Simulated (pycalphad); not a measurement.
CALPHAD calculation (pycalphad, COST 507 light-alloy database (1999)), 1 atm. The data set is of 1999 and partly superseded. Phase fractions are per mole of atoms.

Q: Give the equilibrium state of Ti-92.4Fe (at.%) at 1100 K.

A: BCC_A2, fraction 0.825, with 96.8 Fe at.%; LAVES_C14, fraction 0.175, with 71.5 Fe at.%.

Q: Give the equilibrium state of Ti-92.4Fe (at.%) at 1625 K.

A: BCC_A2, fraction 0.821, with 93.3 Fe at.%; LIQUID, fraction 0.179, with 88.4 Fe at.%.

Database names, with the compositions (at.%) that they take in these runs: LAVES_C14: Fe 67-73 Ti 27-33. BCC_A2 is bcc.
